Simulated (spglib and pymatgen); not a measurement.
```yaml
crystal:
  lattice:
    - [-4.45331, 4.45331, 4.45331]
    - [4.45331, -4.45331, 4.45331]
    - [4.45331, 4.45331, -4.45331]
  atoms:
    - { symbol: Dy, position: [0.70476, 0.70476, 0.00000] }
    - { symbol: Dy, position: [0.29524, 0.29524, 0.00000] }
    - { symbol: Dy, position: [0.00000, 0.70476, 0.70476] }
    - { symbol: Dy, position: [0.00000, 0.29524, 0.29524] }
    - { symbol: Dy, position: [0.70476, 0.00000, 0.70476] }
    - { symbol: Dy, position: [0.29524, 0.00000, 0.29524] }
    - { symbol: Ga, position: [0.00000, 0.00000, 0.50000] }
    - { symbol: Ga, position: [0.00000, 0.50000, 0.00000] }
    - { symbol: Ga, position: [0.50000, 0.50000, 0.50000] }
    - { symbol: Ga, position: [0.50000, 0.00000, 0.00000] }
    - { symbol: Ni, position: [0.33589, 0.33589, 0.67178] }
    - { symbol: Ni, position: [0.66411, 0.66411, 0.32822] }
    - { symbol: Ni, position: [0.33589, 0.66411, 0.00000] }
    - { symbol: Ni, position: [0.66411, 0.33589, 0.00000] }
    - { symbol: Ni, position: [0.67178, 0.33589, 0.33589] }
    - { symbol: Ni, position: [0.32822, 0.66411, 0.66411] }
    - { symbol: Ni, position: [0.00000, 0.33589, 0.66411] }
    - { symbol: Ni, position: [0.00000, 0.66411, 0.33589] }
    - { symbol: Ni, position: [0.33589, 0.67178, 0.33589] }
    - { symbol: Ni, position: [0.66411, 0.32822, 0.66411] }
    - { symbol: Ni, position: [0.66411, 0.00000, 0.33589] }
    - { symbol: Ni, position: [0.33589, 0.00000, 0.66411] }
```

Problem. Give it as an XYZ file.

Solution. 
```xyz
22
Lattice="-4.4533 4.4533 4.4533 4.4533 -4.4533 4.4533 4.4533 4.4533 -4.4533" Properties=species:S:1:pos:R:3 pbc="T T T"
Dy     0.0000     0.0000     6.2770
Dy     0.0000     0.0000     2.6296
Dy     6.2770     0.0000     0.0000
Dy     2.6296     0.0000     0.0000
Dy     0.0000     6.2770     0.0000
Dy     0.0000     2.6296     0.0000
Ga     2.2267     2.2267    -2.2267
Ga     2.2267    -2.2267     2.2267
Ga     2.2267     2.2267     2.2267
Ga    -2.2267     2.2267     2.2267
Ni     2.9916     2.9916     0.0000
Ni     1.4617     1.4617     4.4533
Ni     1.4617    -1.4617     4.4533
Ni    -1.4617     1.4617     4.4533
Ni     0.0000     2.9916     2.9916
Ni     4.4533     1.4617     1.4617
Ni     4.4533     1.4617    -1.4617
Ni     4.4533    -1.4617     1.4617
Ni     2.9916     0.0000     2.9916
Ni     1.4617     4.4533     1.4617
Ni    -1.4617     4.4533     1.4617
Ni     1.4617     4.4533    -1.4617
```

Coordinates from mp-1191661 of the Materials Project (computed, not measured). Worked out with spglib and pymatgen to 0.01 Å.
